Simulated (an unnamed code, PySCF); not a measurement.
Species: C₂H₂Cl₂, charge 0, singlet. C2H2Cl2 (SMILES ClC(=C)Cl).
B3LYP-D3(BJ)/def2-TZVP minimum from the unnamed code:
```xyz
6

C     -1.7321    -0.0381     0.2072
C     -0.4194    -0.0092     0.0502
Cl     0.5580    -1.4386     0.0439
Cl     0.4690     1.4611    -0.1668
H     -2.3035     0.8781     0.2047
H     -2.2465    -0.9781     0.3396
```

Total energies in hartree (unnamed code). Radicals and triplets start from unrestricted determinants; spin-orbit coupling is neglected. Correlated methods leave the cores frozen. No relativity. For partners of very few electrons the exact lower level stands in for a higher one. The restricted determinant of C2H2Cl2 (C=C(Cl)Cl, singlet) is unstable towards broken spin symmetry in at least one set run.

```csv
species,HF/cc-pV(T+d)Z,CCSD(T)/cc-pV(T+d)Z,HF/cc-pV(Q+d)Z,CCSD(T)/cc-pV(Q+d)Z,CCSD(T)/cc-pV(D+d)Z,CCSDT(Q)/cc-pV(D+d)Z
1: C2H2Cl2 (SMILES C(Cl)(=C)Cl),-995.93250,-996.70902,-995.94473,-996.77846,-996.48412,-996.48651
2: C (triplet),-37.69157,-37.78076,-37.69331,-37.78654,-37.76038,-37.76071
3: Cl (doublet),-459.48556,-459.67356,-459.48916,-459.69449,-459.60403,-459.60445
4: H (doublet),-0.49981,-0.49981,-0.49995,-0.49995,-0.49928,-0.49928
```

**Question.** Work out the enthalpy of formation at 298 K (by atomisation, with ideal-gas terms from PySCF's Hessian at B3LYP-D3(BJ)/def2-TZVP and the atoms' measured values of the G2/97 table; no spin-orbit terms) in kJ/mol: take Hartree-Fock from cc-pV(Q+d)Z, extrapolate the CCSD(T) correlation energy as X^-3 (X = 3, 4), and add CCSDT(Q) - CCSD(T) in cc-pV(D+d)Z. The further terms named in the bracket sum to +0.82870 hartree. 1 hartree = 2625.5 kJ/mol.

**Answer.** 
Species 1: correlation (64·(-0.83373) - 27·(-0.77652))/37 = -0.87548; step -0.00239; E1 = -995.94473 + (-0.87548) + (-0.00239) = -996.82260
Species 2: correlation (64·(-0.09323) - 27·(-0.08919))/37 = -0.09618; step -0.00033; E2 = -37.69331 + (-0.09618) + (-0.00033) = -37.78982
Species 3: correlation (64·(-0.20533) - 27·(-0.18800))/37 = -0.21798; step -0.00042; E3 = -459.48916 + (-0.21798) + (-0.00042) = -459.70756
Species 4: correlation (64·(0.00000) - 27·(0.00000))/37 = 0.00000; step +0.00000; E4 = -0.49995 + (0.00000) + (+0.00000) = -0.49995
+1·E1 -2·E2 -2·E3 -2·E4 +0.82870 = 0.00076 hartree = 2.0 kJ/mol. Measured: 0.7 kcal/mol, 2.8 kJ/mol (CRC Handbook, as tabulated in the package chemicals); atomic spin-orbit terms, which the calculations lack, would raise the computed values. The composite differs from it by -0.8 kJ/mol; core, relativistic and spin-orbit terms are not in it.
